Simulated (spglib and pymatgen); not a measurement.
Total pair distribution g(r) of the ideal crystal, all pairs weighted alike, broadened by a Gaussian of σ = 0.08 Å:

```json
[
 {"r (Å)": "2.4", "g(r)": "0.00"},
 {"r (Å)": "2.5", "g(r)": "0.02"},
 {"r (Å)": "2.6", "g(r)": "0.77"},
 {"r (Å)": "2.7", "g(r)": "5.52"},
 {"r (Å)": "2.8", "g(r)": "8.94"},
 {"r (Å)": "2.9", "g(r)": "3.32"},
 {"r (Å)": "3.0", "g(r)": "0.29"},
 {"r (Å)": "3.1", "g(r)": "0.01"},
 {"r (Å)": "3.2", "g(r)": "0.00"},
 {"r (Å)": "3.3", "g(r)": "0.00"},
 {"r (Å)": "3.4", "g(r)": "0.00"},
 {"r (Å)": "3.5", "g(r)": "0.00"},
 {"r (Å)": "3.6", "g(r)": "0.00"},
 {"r (Å)": "3.7", "g(r)": "0.11"},
 {"r (Å)": "3.8", "g(r)": "0.73"},
 {"r (Å)": "3.9", "g(r)": "1.69"},
 {"r (Å)": "4.0", "g(r)": "1.66"},
 {"r (Å)": "4.1", "g(r)": "0.48"},
 {"r (Å)": "4.2", "g(r)": "0.03"},
 {"r (Å)": "4.3", "g(r)": "0.00"},
 {"r (Å)": "4.4", "g(r)": "0.00"},
 {"r (Å)": "4.5", "g(r)": "0.01"},
 {"r (Å)": "4.6", "g(r)": "0.21"},
 {"r (Å)": "4.7", "g(r)": "2.03"},
 {"r (Å)": "4.8", "g(r)": "5.47"},
 {"r (Å)": "4.9", "g(r)": "4.07"},
 {"r (Å)": "5.0", "g(r)": "0.75"},
 {"r (Å)": "5.1", "g(r)": "0.03"},
 {"r (Å)": "5.2", "g(r)": "0.00"},
 {"r (Å)": "5.3", "g(r)": "0.01"},
 {"r (Å)": "5.4", "g(r)": "0.31"},
 {"r (Å)": "5.5", "g(r)": "1.55"},
 {"r (Å)": "5.6", "g(r)": "1.99"},
 {"r (Å)": "5.7", "g(r)": "0.76"},
 {"r (Å)": "5.8", "g(r)": "0.09"},
 {"r (Å)": "5.9", "g(r)": "0.02"},
 {"r (Å)": "6.0", "g(r)": "0.36"}
]
```

To which candidate does the pair distribution belong?
A. TiPd, P4/mmm (No. 123), a = b = 2.8147 Å, c = 3.8658 Å, α = β = γ = 90.00°
B. In7Pd3, Im-3m (No. 229), a = b = c = 9.5168 Å, α = β = γ = 90.00°
C. TiPd, Pm-3m (No. 221), a = b = c = 3.1758 Å, α = β = γ = 90.00°
D. TiBr4, P2₁/c (No. 14), a = 10.4442 Å, b = 7.0065 Å, c = 10.4711 Å, α = γ = 90.00°, β = 101.77°

A, TiPd, P4/mmm (No. 123), a = b = 2.8147 Å, c = 3.8658 Å, α = β = γ = 90.00°

Other candidates: In7Pd3, DFT-relaxed, Materials Project mp-568655; TiBr4, DFT-relaxed, Materials Project mp-27634; TiPd, DFT-relaxed, Materials Project mp-11546.

Coordinates from mp-1056985 of the Materials Project (computed, not measured). By spglib and pymatgen, symprec 0.01 Å.
